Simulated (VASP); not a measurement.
## Bi2SO2: what each functional gives for the gap

How does the band gap of Bi2SO2 depend on the functional? The starting structure is a computed structure from the Materials Project. The atoms were first relaxed with LDA in that cell, in a run that isn't shown, and the relaxed structure is the one below. Meshes and data sets differ where the inputs say so.

Method: Kohn-Sham DFT with plane waves and PAW; LDA, PBE, r2SCAN, TB-mBJ, LDA + spin-orbit coupling, r2SCAN + spin-orbit coupling and TB-mBJ + spin-orbit coupling, in VASP 6.6.1.

**1. Starting point**

The structure is orthorhombic, space group Pnnm (No. 58). The conventional cell has a = 3.877 Å, b = 11.964 Å, c = 3.843 Å, α = 90.00°, β = 90.00°, γ = 90.00°. Bi has 4 O at 2.24 to 2.38 Å and 2 S at 3.05 Å nearest. S has 4 Bi at 3.05 Å nearest. Nearest to O lie 4 Bi at 2.24 to 2.38 Å. Farther neighbours and most contacts between anions are not listed.

Coordinates:

```
Bi S O
1.0
     3.87730    0.00000    0.00000
     0.00000   11.96369    0.00000
     0.00000    0.00000    3.84260
Bi S O
4 2 4
Direct
  0.08089 0.35607 0.00000
  0.91911 0.64393 0.00000
  0.58089 0.14393 0.50000
  0.41911 0.85607 0.50000
  0.50000 0.50000 0.50000
  0.00000 0.00000 0.00000
  0.05902 0.24912 0.50000
  0.94098 0.75088 0.50000
  0.55902 0.25088 0.00000
  0.44098 0.74912 0.00000
```

**2. Bands with LDA**

LDA, the lowest rung, knows the local density alone.

INCAR reads:

```
SYSTEM = Bi2SO2
PREC = Accurate
ENCUT = 460
EDIFF = 1E-06
NELM = 100
ISMEAR = 0
SIGMA = 0.03
LREAL = .FALSE.
ALGO = Normal
GGA = CA
NBANDS = 73
LORBIT = 11
LWAVE = .FALSE.
LCHARG = .FALSE.
KPAR = 8
NCORE = 2
LASPH = .TRUE.
```

POSCAR reads:

```
Bi2SO2
1.0
    3.8772959500      0.0000000000      0.0000000000
    0.0000000000     11.9636884400      0.0000000000
    0.0000000000      0.0000000000      3.8426028900
Bi S O
4 2 4
Direct
    0.0808930746      0.3560691186      0.0000000000
    0.9191069254      0.6439308814      0.0000000000
    0.5808930746      0.1439308814      0.5000000000
    0.4191069254      0.8560691186      0.5000000000
    0.5000000000      0.5000000000      0.5000000000
    0.0000000000      0.0000000000      0.0000000000
    0.0590215159      0.2491246133      0.5000000000
    0.9409784841      0.7508753867      0.5000000000
    0.5590215159      0.2508753867      0.0000000000
    0.4409784841      0.7491246133      0.0000000000
```

KPOINTS reads:

```
Automatic mesh
0
Gamma
6 2 6
0 0 0
```

KPOINTS_OPT reads:

```
Line mode
8
Line-mode
Reciprocal
  0.00000000   0.00000000   0.00000000 GAMMA
  0.00000000   0.00000000   0.50000000 X

  0.00000000   0.00000000   0.50000000 X
  0.50000000   0.00000000   0.50000000 S

  0.50000000   0.00000000   0.50000000 S
  0.50000000   0.00000000   0.00000000 Y

  0.50000000   0.00000000   0.00000000 Y
  0.00000000   0.00000000   0.00000000 GAMMA

  0.00000000   0.00000000   0.00000000 GAMMA
  0.00000000   0.50000000   0.00000000 Z

  0.00000000   0.50000000   0.00000000 Z
  0.00000000   0.50000000   0.50000000 U

  0.00000000   0.50000000   0.50000000 U
  0.50000000   0.50000000   0.50000000 R

  0.50000000   0.50000000   0.50000000 R
  0.50000000   0.50000000   0.00000000 T

  0.50000000   0.50000000   0.00000000 T
  0.00000000   0.50000000   0.00000000 Z

  0.50000000   0.00000000   0.00000000 Y
  0.50000000   0.50000000   0.00000000 T

  0.00000000   0.50000000   0.50000000 U
  0.00000000   0.00000000   0.50000000 X

  0.50000000   0.00000000   0.50000000 S
  0.50000000   0.50000000   0.50000000 R
```

Potentials, in the order of the species: Bi_d, S and O (LDA family, release 64).

On the command line:

```bash
$ mpirun -np 16 vasp_std
```

The log of the run:

```text
[banner, memory and clock lines left out]
running   16 mpi-ranks, on    1 nodes
 distrk:  each k-point on    2 cores,    8 groups
 distr:  one band on    2 cores,    1 groups

 POSCAR found type information on POSCAR BiS O
 POSCAR found :  3 types and      10 ions
 LDA part: xc-table for (Slater(with rela. corr.)+CA(PZ))
 , standard interpolation
 POSCAR, INCAR and KPOINTS ok, starting setup
 FFT: planning ... GRIDC
 FFT: planning ... GRID_SOFT
 FFT: planning ... GRID
 WAVECAR not read
 entering main loop
       N       E                     dE             d eps       ncg     rms          rms(c)
DAV:   1     0.117908036956E+04    0.11791E+04   -0.41262E+04  4728   0.146E+03
DAV:   2     0.137591780695E+03   -0.10415E+04   -0.96600E+03  4816   0.447E+02
DAV:   3    -0.562700834541E+02   -0.19386E+03   -0.18280E+03  5342   0.189E+02
DAV:   4    -0.687471432285E+02   -0.12477E+02   -0.12315E+02  5472   0.496E+01
DAV:   5    -0.692150400296E+02   -0.46790E+00   -0.46757E+00  6016   0.975E+00    0.169E+01
DAV:   6    -0.609994072523E+02    0.82156E+01   -0.20399E+01  6702   0.378E+01    0.723E+00
DAV:   7    -0.607564348763E+02    0.24297E+00   -0.48480E+00  5351   0.876E+00    0.418E+00
DAV:   8    -0.606986240422E+02    0.57811E-01   -0.71588E-01  5431   0.303E+00    0.221E+00
DAV:   9    -0.606721030499E+02    0.26521E-01   -0.42295E-02  6160   0.134E+00    0.290E-01
DAV:  10    -0.606707480358E+02    0.13550E-02   -0.10400E-02  5735   0.602E-01    0.129E-01
DAV:  11    -0.606708606871E+02   -0.11265E-03   -0.14632E-03  6632   0.143E-01    0.508E-02
DAV:  12    -0.606708620110E+02   -0.13240E-05   -0.88220E-05  5727   0.522E-02    0.149E-02
DAV:  13    -0.606708620590E+02   -0.47945E-07   -0.12463E-05  5848   0.156E-02    0.124E-02
DAV:  14    -0.606708620454E+02    0.13601E-07   -0.11022E-06  3343   0.448E-03
   1 F= -.60670862E+02 E0= -.60670862E+02  d E =-.177565E-31
 Start KPOINTS_OPT (optional k-point list driver)
k-point batch [1-32\96]
       N       E                     dE             ncg
DAV:   1     0.183878386852E+05   -0.43826E+05     4704
DAV:   2    -0.142089104601E+05   -0.32597E+05     4744
DAV:   3    -0.201926784925E+05   -0.59838E+04     5408
DAV:   4    -0.205847976443E+05   -0.39212E+03     5496
DAV:   5    -0.205988811460E+05   -0.14084E+02     5911
DAV:   6    -0.205994298580E+05   -0.54871E+00     6520
DAV:   7    -0.205994427487E+05   -0.12891E-01     6456
DAV:   8    -0.205994430148E+05   -0.26607E-03     6672
DAV:   9    -0.205994430191E+05   -0.42801E-05     4184
DAV:  10    -0.205994430196E+05   -0.56499E-06     3296
[...]
k-point batch [65-96\96]
       N       E                     dE             ncg
DAV:   1     0.182023734654E+05   -0.55575E+05     4680
DAV:   2    -0.142458700700E+05   -0.32448E+05     4744
DAV:   3    -0.202277651201E+05   -0.59819E+04     5383
DAV:   4    -0.206196109123E+05   -0.39185E+03     5456
DAV:   5    -0.206337692758E+05   -0.14158E+02     5880
DAV:   6    -0.206343266256E+05   -0.55735E+00     6582
DAV:   7    -0.206343412312E+05   -0.14606E-01     6480
DAV:   8    -0.206343414638E+05   -0.23260E-03     6672
DAV:   9    -0.206343414687E+05   -0.48173E-05     4208
DAV:  10    -0.206343414693E+05   -0.60440E-06     3320
```

The job ended after 2.4 min (16 MPI ranks of AMD EPYC 7R43, shared host; peak memory 5.5 GiB).

The logs omit lines about the potential files and the build; timing stands in the text.

Parts of OUTCAR (step 2):

```text
ion  position               nearest neighbor table
   1  0.081  0.356  0.000-   9 2.24   7 2.31   7 2.31   9 2.38   5 3.05   5 3.05   2 3.50   3 3.73
                             3 3.73   3 3.73   3 3.73
   2  0.919  0.644  0.000-  10 2.24   8 2.31   8 2.31  10 2.38   5 3.05   5 3.05   1 3.50   4 3.73
                             4 3.73   4 3.73   4 3.73
   3  0.581  0.144  0.500-   7 2.24   9 2.31   9 2.31   7 2.38   6 3.05   6 3.05   4 3.50   1 3.73
                             1 3.73   1 3.73   1 3.73
   4  0.419  0.856  0.500-   8 2.24  10 2.31  10 2.31   8 2.38   6 3.05   6 3.05   3 3.50   2 3.73
                             2 3.73   2 3.73   2 3.73
   5  0.500  0.500  0.500-   1 3.05   2 3.05   1 3.05   2 3.05
   6  0.000  0.000  0.000-   3 3.05   4 3.05   3 3.05   4 3.05
   7  0.059  0.249  0.500-   3 2.24   1 2.31   1 2.31   3 2.38
   8  0.941  0.751  0.500-   4 2.24   2 2.31   2 2.31   4 2.38
   9  0.559  0.251  0.000-   1 2.24   3 2.31   3 2.31   1 2.38
  10  0.441  0.749  0.000-   2 2.24   4 2.31   4 2.31   2 2.38

  LATTYP: Found a simple orthorhombic cell.
 ALAT       =     3.8426028900
 B/A-ratio  =     1.0090285312
 C/A-ratio  =     3.1134334675

 Subroutine GETGRP returns: Found  8 space group operations
 (whereof  4 operations were pure point group operations)

The static configuration has the point symmetry C_2h.
 The point group associated with its full space group is D_2h.

 Found     32 irreducible k-points:

   k-points           NKPTS =     32   k-points in BZ     NKDIM =     32   number of bands    NBANDS=     73

   dimension x,y,z NGX =    28 NGY =   84 NGZ =   28
   dimension x,y,z NGXF=    56 NGYF=  168 NGZF=   56

   ENCUT  =  460.0 eV  33.81 Ry    5.81 a.u.   6.78 20.92  6.72*2*pi/ulx,y,z

   NELECT =      96.0000    total number of electrons

 k-points in reciprocal lattice and weights: Automatic mesh
   0.00000000  0.00000000  0.00000000       0.014
   0.16666667  0.00000000  0.00000000       0.028
   0.33333333  0.00000000  0.00000000       0.028
   0.50000000  0.00000000  0.00000000       0.014
   0.00000000  0.50000000  0.00000000       0.014
   0.16666667  0.50000000  0.00000000       0.028
   0.33333333  0.50000000  0.00000000       0.028
   0.50000000  0.50000000  0.00000000       0.014
   0.00000000  0.00000000  0.16666667       0.028
[...]
0.33333333  0.50000000  0.50000000       0.028
   0.50000000  0.50000000  0.50000000       0.014

 average (electrostatic) potential at core
       1-104.1917       2-104.1917       3-104.1917       4-104.1917       5 -83.8410
       6 -83.8410       7 -69.4548       8 -69.4548       9 -69.4548      10 -69.4548

 E-fermi :   6.6711

 k-point     1 :       0.0000    0.0000    0.0000
  band No.  band energies     occupation
    ...
     44       5.4832      2.00000
     45       5.5022      2.00000
     46       5.8383      2.00000
     47       6.0148      2.00000
     48       6.0923      2.00000
     49       7.1875      0.00000
     50       7.8109      0.00000
     51       9.6496      0.00000
     52       9.7362      0.00000
     53      10.0718      0.00000
    ...

 k-point     2 :       0.1667    0.0000    0.0000
  band No.  band energies     occupation
    ...
     44       5.6098      2.00000
     45       5.7315      2.00000
     46       5.9254      2.00000
     47       5.9317      2.00000
     48       5.9615      2.00000
     49       8.3208      0.00000
     50       8.6043      0.00000
     51       9.6170      0.00000
     52       9.9626      0.00000
     53      10.3123      0.00000
    ...

 k-point     3 :       0.3333    0.0000    0.0000
  band No.  band energies     occupation
    ...
     44       5.6740      2.00000
     45       5.9647      2.00000
     46       6.1076      2.00000
     47       6.1421      2.00000
     48       6.2734      2.00000
     49       9.4635      0.00000
     50       9.5080      0.00000
     51       9.8327      0.00000
     52      10.2541      0.00000
     53      10.3727      0.00000
    ...

  Total       -4.4496160     -4.1323767     -4.4905543      0.0000000      0.0000000      0.0000000
  in kB      -39.9957241    -37.1441933    -40.3637014      0.0000000      0.0000000      0.0000000
  external PRESSURE =     -39.1678729 kB  Pullay stress =       0.0000000 kB

  energy-cutoff  :      460.00
  volume of cell :      178.25
      direct lattice vectors                 reciprocal lattice vectors
     3.877295950  0.000000000  0.000000000     0.257911703  0.000000000  0.000000000
     0.000000000 11.963688440  0.000000000     0.000000000  0.083586262  0.000000000
     0.000000000  0.000000000  3.842602890     0.000000000  0.000000000  0.260240266

 POSITION                                       TOTAL-FORCE (eV/Angst)
 -----------------------------------------------------------------------------------
      0.31365      4.25990      0.00000         0.015423      0.000247     -0.000000
      3.56365      7.70379      0.00000        -0.015423     -0.000247     -0.000000
      2.25229      1.72194      1.92130         0.015423     -0.000247     -0.000000
      1.62500     10.24174      1.92130        -0.015423      0.000247     -0.000000
      1.93865      5.98184      1.92130         0.000000     -0.000000     -0.000000
      0.00000      0.00000      0.00000         0.000000     -0.000000     -0.000000
      0.22884      2.98045      1.92130         0.004811      0.003137      0.000000
      3.64845      8.98324      1.92130        -0.004811     -0.003137      0.000000
      2.16749      3.00139      0.00000         0.004811     -0.003137     -0.000000
      1.70980      8.96229      0.00000        -0.004811      0.003137      0.000000
 -----------------------------------------------------------------------------------
    total drift:                               -0.000000      0.000000     -0.000000

  FREE ENERGIE OF THE ION-ELECTRON SYSTEM (eV)
  ---------------------------------------------------
  free  energy   TOTEN  =       -60.6708620454 eV

  energy  without entropy=      -60.6708620454  energy(sigma->0) =      -60.67086205

 total charge
# of ion       s       p       d       tot
------------------------------------------
    1        1.632   0.910  10.016  12.558
    2        1.632   0.910  10.016  12.558
    3        1.632   0.910  10.016  12.558
    4        1.632   0.910  10.016  12.558
    5        1.343   2.322   0.000   3.665
    6        1.343   2.322   0.000   3.665
    7        1.576   3.398   0.000   4.974
    8        1.576   3.398   0.000   4.974
    9        1.576   3.398   0.000   4.974
   10        1.576   3.398   0.000   4.974
--------------------------------------------------
tot         15.518  21.877  40.066  77.460

[... 3 further parts left out ...]
```

Spin-orbit coupling is off here; with elements this heavy it can split and shift levels by tenths of an eV, and by up to about 1 eV where a band edge is a 6p state. At this level the cell is under a tension of 3.9 GPa, so at these settings it is away from equilibrium.

LDA gives a least gap of 0.760 eV, and a least direct gap of 1.095 eV.

**3. Bands with PBE**

PBE, the usual starting point, adds the gradient of the density.

INCAR, as its differences from that of step 2:

```diff
@@ -9,3 +9,3 @@
 ALGO = Normal
-GGA = CA
+GGA = PE
 NBANDS = 73
```

POSCAR is that of step 2.

KPOINTS is that of step 2.

KPOINTS_OPT is that of step 2.

PAW data sets: Bi_d, S and O (PBE family, release 64).

On the command line:

```bash
$ mpirun -np 16 vasp_std
```

The log of the run:

```text
[banner, memory and clock lines left out]
running   16 mpi-ranks, on    1 nodes
[...]
LDA part: xc-table for (Slater+PW92), standard interpolation
 POSCAR, INCAR and KPOINTS ok, starting setup
[...]
entering main loop
       N       E                     dE             d eps       ncg     rms          rms(c)
DAV:   1     0.119203361776E+04    0.11920E+04   -0.41306E+04  4728   0.146E+03
DAV:   2     0.146264487014E+03   -0.10458E+04   -0.96898E+03  4824   0.449E+02
DAV:   3    -0.489522558127E+02   -0.19522E+03   -0.18428E+03  5398   0.190E+02
DAV:   4    -0.614428217295E+02   -0.12491E+02   -0.12335E+02  5472   0.497E+01
[...]
DAV:  12    -0.531098029412E+02   -0.16545E-03   -0.33729E-04  5260   0.866E-02    0.214E-02
DAV:  13    -0.531098010214E+02    0.19198E-05   -0.28737E-05  6287   0.217E-02    0.170E-02
DAV:  14    -0.531098007704E+02    0.25101E-06   -0.17371E-06  4142   0.527E-03
   1 F= -.53109801E+02 E0= -.53109801E+02  d E =-.199380E-15
 Start KPOINTS_OPT (optional k-point list driver)
k-point batch [1-32\96]
       N       E                     dE             ncg
DAV:   1     0.191514058093E+05   -0.43062E+05     4704
DAV:   2    -0.135686654314E+05   -0.32720E+05     4752
DAV:   3    -0.195998292831E+05   -0.60312E+04     5392
DAV:   4    -0.199922389174E+05   -0.39241E+03     5456
[...]
DAV:   8    -0.200067103469E+05   -0.21960E-03     6743
DAV:   9    -0.200067103504E+05   -0.35254E-05     4072
DAV:  10    -0.200067103510E+05   -0.53408E-06     3383
[...]
k-point batch [65-96\96]
       N       E                     dE             ncg
DAV:   1     0.189752647907E+05   -0.54803E+05     4680
DAV:   2    -0.135987044146E+05   -0.32574E+05     4752
DAV:   3    -0.196339878931E+05   -0.60353E+04     5390
DAV:   4    -0.200267227285E+05   -0.39273E+03     5472
[...]
DAV:   8    -0.200413056570E+05   -0.23193E-03     6606
DAV:   9    -0.200413056616E+05   -0.46619E-05     4280
DAV:  10    -0.200413056622E+05   -0.56593E-06     3352
```

Wall time 2.5 min (16 MPI ranks); peak memory 5.5 GiB.

OUTCAR, selected parts (step 3):

```text
  Total        3.6201112      3.4404064      3.6452866      0.0000000      0.0000000      0.0000000
  in kB       32.5396551     30.9243645     32.7659462      0.0000000      0.0000000      0.0000000
  external PRESSURE =      32.0766552 kB  Pullay stress =       0.0000000 kB

 POSITION                                       TOTAL-FORCE (eV/Angst)
 -----------------------------------------------------------------------------------
      0.31365      4.25990      0.00000        -0.046358      0.443191      0.000000
      3.56365      7.70379      0.00000         0.046358     -0.443191      0.000000
      2.25229      1.72194      1.92130        -0.046358     -0.443191      0.000000
      1.62500     10.24174      1.92130         0.046358      0.443191      0.000000
      1.93865      5.98184      1.92130         0.000000     -0.000000      0.000000
      0.00000      0.00000      0.00000         0.000000     -0.000000      0.000000
      0.22884      2.98045      1.92130         0.030969      0.000164     -0.000000
      3.64845      8.98324      1.92130        -0.030969     -0.000164     -0.000000
      2.16749      3.00139      0.00000         0.030969     -0.000164      0.000000
      1.70980      8.96229      0.00000        -0.030969      0.000164     -0.000000
 -----------------------------------------------------------------------------------
    total drift:                                0.000000      0.000000     -0.000000

  FREE ENERGIE OF THE ION-ELECTRON SYSTEM (eV)
  ---------------------------------------------------
  free  energy   TOTEN  =       -53.1098007704 eV

  energy  without entropy=      -53.1098007704  energy(sigma->0) =      -53.10980077

[... 2 parts as in an earlier step ...]

[... 1 further part left out ...]
[key lines of the parts left out:]
E-fermi :   6.8205
```

PBE gives a least gap of 0.861 eV, and a least direct gap of 1.219 eV. The least gap is +0.101 eV from that of LDA.

(Continued in part 2 of 3.)

[Lines on the potential files, build, host, timing and source positions are cut from VASP's logs without a mark.]

[Logs are printed without paths, hosts, clocks, repeated set-up lines and the standing remarks that a program may print on its own settings, such as how far it seeks lower states.]

[Hosts, paths, dates, database ids (printed as entryN), source tags and the programs' standing remarks are cut or masked in the printed files.]
